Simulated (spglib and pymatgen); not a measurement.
Simulated powder pattern, Cu Kα1, λ = 1.54056 Å (kinematic, ideal powder, no thermal factors, no anomalous dispersion; the 14 strongest lines at most, above 1 %, up to 2θ = 90°):

```json
[
 {"2θ (°)": "12.96", "I/Imax (%)": "55"},
 {"2θ (°)": "22.54", "I/Imax (%)": "76"},
 {"2θ (°)": "25.65", "I/Imax (%)": "70"},
 {"2θ (°)": "31.73", "I/Imax (%)": "74"},
 {"2θ (°)": "34.40", "I/Imax (%)": "66"},
 {"2θ (°)": "39.56", "I/Imax (%)": "65"},
 {"2θ (°)": "41.52", "I/Imax (%)": "100"},
 {"2θ (°)": "44.95", "I/Imax (%)": "17"},
 {"2θ (°)": "46.01", "I/Imax (%)": "15"},
 {"2θ (°)": "46.97", "I/Imax (%)": "20"},
 {"2θ (°)": "53.41", "I/Imax (%)": "27"},
 {"2θ (°)": "58.02", "I/Imax (%)": "13"},
 {"2θ (°)": "62.26", "I/Imax (%)": "19"},
 {"2θ (°)": "63.69", "I/Imax (%)": "15"}
]
```

Problem. Pick the candidate that matches the pattern.
A. H9Au(ClO)4, P1 (No. 1), a = 4.4616 Å, b = 7.3547 Å, c = 9.6275 Å, α = 101.80°, β = 103.00°, γ = 107.11°
B. CaH12(ClO3)2, P321 (No. 150), a = b = 7.8841 Å, c = 4.0303 Å, α = β = 90.00°, γ = 120.00°
C. BaH5ClO3, P4/nmm, origin choice 1 (No. 129), a = b = 4.5602 Å, c = 11.6867 Å, α = β = γ = 90.00°
D. Li2HClO, Pnma (No. 62), a = 9.5308 Å, b = 5.5578 Å, c = 5.8440 Å, α = β = γ = 90.00°

Solution. B, CaH12(ClO3)2, P321 (No. 150), a = b = 7.8841 Å, c = 4.0303 Å, α = β = 90.00°, γ = 120.00°

Other candidates: BaH5ClO3, DFT-relaxed, Materials Project mp-642834; H9Au(ClO)4, DFT-relaxed, Materials Project mp-1224602; Li2HClO, DFT-relaxed, Materials Project mp-1120754.

Coordinates from mp-23914 of the Materials Project (computed, not measured). Analysis: spglib and pymatgen, 0.01 Å.
